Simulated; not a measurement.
Breaking the C2–H5 bond in CHF3 (SMILES FC(F)F) (multiplicity 1 held, fragments rigid). Energies count from the point at 1.090 Å.
Geometry at that point (charge 0, multiplicity 1):
```xyz
5

F      1.1139    -0.5853    -0.1025
C      0.0064     0.0274     0.3383
F     -1.0586    -0.6859    -0.0532
F     -0.0626     1.2401    -0.2281
H      0.0270     0.1155     1.4248
```

R- and RO- levels are restricted; in cc, def2 and unpolarised 6-31G sets they are followed outwards from rest. Unrestricted levels (U-) break spin symmetry where that is lower. Curves can end on different states.

Codes used: the program. Each number belongs to the level named beside it.

Q: One of these levels gives 174.40 kcal/mol for the energy at R = 3.489 Å. Which one is it?
A) R-B3LYP/cc-pVTZ
B) R-wB97X-V/cc-pVTZ
C) R-PBE/cc-pVTZ
D) U-PBE/cc-pVTZ

A: B, R-wB97X-V/cc-pVTZ. The others give 134.92 (R-PBE/cc-pVTZ), 107.53 (U-PBE/cc-pVTZ), 150.41 (R-B3LYP/cc-pVTZ)

Doubts at one or more of the structures used: a restricted determinant that unrestricted orbitals would lower (R-PBE/cc-pVTZ, R-B3LYP/cc-pVTZ, R-wB97X-V/cc-pVTZ); a spin-contaminated determinant (U-PBE/cc-pVTZ).
